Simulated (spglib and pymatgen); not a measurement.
```yaml
crystal:
  lattice:
    - [4.13671, -4.15362, 0.00000]
    - [4.13671, 4.15362, 0.00000]
    - [-0.12414, 0.00000, 3.82710]
  atoms:
    - { symbol: Mn, position: [0.99916, 0.00084, 0.00000] }
    - { symbol: H, position: [0.39946, 0.20304, 0.20207] }
    - { symbol: H, position: [0.79696, 0.60054, 0.79793] }
    - { symbol: H, position: [0.35472, 0.28578, 0.80290] }
    - { symbol: H, position: [0.71422, 0.64528, 0.19710] }
    - { symbol: H, position: [0.58522, 0.77528, 0.87396] }
    - { symbol: H, position: [0.22472, 0.41478, 0.12604] }
    - { symbol: N, position: [0.74270, 0.72606, 0.96741] }
    - { symbol: N, position: [0.27394, 0.25730, 0.03259] }
    - { symbol: Cl, position: [0.78301, 0.21699, 0.50000] }
    - { symbol: Cl, position: [0.21586, 0.78414, 0.50000] }
```

Task: Give it as an XYZ file.

Result: 
```xyz
11
Lattice="4.1367 -4.1536 0.0000 4.1367 4.1536 0.0000 -0.1241 0.0000 3.8271" Properties=species:S:1:pos:R:3 pbc="T T T"
Mn     4.1367    -4.1466     0.0000
H      2.4673    -0.8159     0.7733
H      5.6820    -0.8159     3.0538
H      2.5499    -0.2864     3.0728
H      5.5994    -0.2864     0.7543
H      5.5195     0.7894     3.3447
H      2.6298     0.7894     0.4824
N      5.9557    -0.0691     3.7024
N      2.1935    -0.0691     0.1247
Cl     4.0746    -2.3510     1.9135
Cl     4.0746     2.3604     1.9135
```

The structure is the DFT-relaxed one (GGA, GGA+U or r2SCAN) of Materials Project entry mp-1221677. By spglib and pymatgen, symprec 0.01 Å.
